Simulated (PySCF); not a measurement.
Gas-phase reaction: 2 Al(CH₃)₂Cl + 4 CH₂ → 2 AlH(CH₃)₂ + 2 CH₂Cl + C₂H₂ (acetylene)

Energies from PySCF, thermal terms from the rigid-rotor harmonic-oscillator model, ideal gas at 1 bar. † marks an energy on the PBE0/def2-TZVP geometry and frequencies; other levels use their own. MP2 and CCSD(T) freeze the core. 6-31G* has spherical d functions here. Open shells (unrestricted): CH₂ (multiplicity 3), CH₂Cl (multiplicity 2); the rest are closed-shell singlets. B3LYP is the form with VWN-RPA correlation. Methyl groups turn as free rotors in Al(CH₃)₂Cl, AlH(CH₃)₂. Al(CH₃)₂Cl, AlH(CH₃)₂, CH₂Cl: computed as isolated molecules; such fragments, hydroxides, amides, oligomers or adducts are transient or little studied in the gas. MP2 isn't extrapolated to the basis-set limit; its ΔH°(298 K) is -513.4 kJ in def2-SVP and -570.2 kJ in def2-TZVPP. CCSD(T) isn't extrapolated to the basis-set limit; its ΔH°(298 K) is -515.8 kJ in def2-SVP and -561.6 kJ in def2-TZVPP. The harmonic model lacks anharmonicity and excited electronic states, which grow with temperature; levels with a mode under 35 cm⁻¹ are left out. Warning, point group unlike the PBE0 one: CH₂Cl (B3LYP/6-31G*).

```tsv
level	ΔE electronic, kJ	ΔH°(298 K), kJ	ΔS°(298 K), J/K	ΔG°(1800 K), kJ
B3LYP/6-31G*	-615	-596	-138	-348
BLYP/def2-TZVP†	-654	-634	-157	-348
CCSD(T)/def2-TZVPP†	-582	-562	-157	-276
MP2/def2-TZVPP†	-591	-570	-157	-284
PBE/def2-SVP	-635	-616	-153	-338
PBE/def2-TZVP†	-649	-629	-157	-343
PBE0/def2-QZVP†	-588	-567	-157	-281
r2SCAN/def2-TZVP†	-534	-514	-157	-228
LDA/def2-TZVP†	-794	-773	-157	-487
ωB97X-V/def2-TZVP†	-644	-623	-157	-337
```
ΔH° is lowest at LDA/def2-TZVP† and highest at r2SCAN/def2-TZVP†. No reference value is set beside these.
